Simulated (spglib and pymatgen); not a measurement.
**ZnCu2GeS4 structure problem**

This cell was written in a non-standard basis with a shifted origin.

```yaml
crystal:
  lattice:
    - [7.40296, -6.46984, 6.15208]
    - [0.00000, 6.46984, 0.00000]
    - [0.00000, 6.46984, 6.15208]
  atoms:
    - { symbol: Cu, position: [0.57100, 0.12048, 0.98349] }
    - { symbol: Cu, position: [0.07100, 0.27558, 0.98349] }
    - { symbol: Cu, position: [0.56372, 0.26102, 0.49077] }
    - { symbol: Cu, position: [0.06372, 0.10592, 0.49077] }
    - { symbol: Ge, position: [0.31736, 0.27708, 0.73141] }
    - { symbol: Ge, position: [0.81736, 0.11586, 0.73141] }
    - { symbol: S, position: [0.56241, 0.72178, 0.36190] }
    - { symbol: S, position: [0.07231, 0.74158, 0.85200] }
    - { symbol: S, position: [0.06241, 0.90028, 0.36190] }
    - { symbol: S, position: [0.31736, 0.90201, 0.09765] }
    - { symbol: S, position: [0.31736, 0.72522, 0.61003] }
    - { symbol: S, position: [0.81736, 0.75845, 0.09765] }
    - { symbol: S, position: [0.57231, 0.92008, 0.85200] }
    - { symbol: S, position: [0.81736, 0.91048, 0.61003] }
    - { symbol: Zn, position: [0.31736, 0.10416, 0.23048] }
    - { symbol: Zn, position: [0.81736, 0.29064, 0.23048] }
```

Task: Reduce this cell to its standard setting and name the space group.

Result: Orthorhombic, point group mm2, Pearson symbol oP16; the primitive cell holds 16 atoms. Sites, in one of the equivalent choices of origin:

Space group Pmn2₁ (No. 31); a = 7.4030 Å, b = 6.4698 Å, c = 6.1521 Å, α = 90.00°, β = 90.00°, γ = 90.00°

| atom | site | symmetry | x | y | z |
|---|---|---|---|---|---|
| Zn | 2a | m.. | 0.0000 | 0.8432 | 0.4994 |
| Cu | 4b | 1 | 0.2464 | 0.6725 | 0.0060 |
| Ge | 2a | m.. | 0.0000 | 0.1694 | 0.0003 |
| S | 2a | m.. | 0.0000 | 0.1782 | 0.3666 |
| S | 2a | m.. | 0.5000 | 0.1574 | 0.3789 |
| S | 4b | 1 | 0.2550 | 0.6608 | 0.3759 |

Structure: Materials Project mp-1105527, relaxed with DFT. Analysis: spglib and pymatgen, 0.01 Å.
